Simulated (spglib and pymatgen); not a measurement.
# CeIn2Pd: a form to analyse

The cell below is in an arbitrary setting: basis, origin, orientation and order of atoms are not standard.

```
CeIn2Pd
1.0
    4.67354     0.00000     7.53782
   -2.33677     5.31935    -7.53782
    0.00000     0.00000     7.53782
Ce In Pd
2 4 2
Direct
  0.51792   0.71505   0.02779
  0.67698   0.03317   0.68685
  0.96089   0.60099   0.77064
  0.23401   0.14723   0.94400
  0.96089   0.60099   0.17088
  0.23401   0.14723   0.54376
  0.39277   0.46475   0.40264
  0.80213   0.28347   0.31200
```

Question: Determine the space group and list the independent atoms.

Answer: Orthorhombic, point group mmm, Pearson symbol oS16; the primitive cell holds 8 atoms. Sites, in one of the equivalent choices of origin:

Space group Cmcm (No. 63); a = 4.6735 Å, b = 10.6387 Å, c = 7.5378 Å, α = β = γ = 90.00°

```
atom  site  symmetry       x       y       z
----  ----  --------  ------  ------  ------
Ce      4c       m2m  0.0000  0.0795  0.2500
In      8f       m..  0.0000  0.3634  0.0499
Pd      4c       m2m  0.0000  0.2047  0.7500
```

Structure: Materials Project mp-21460, relaxed with DFT. Analysis: spglib and pymatgen, 0.01 Å.
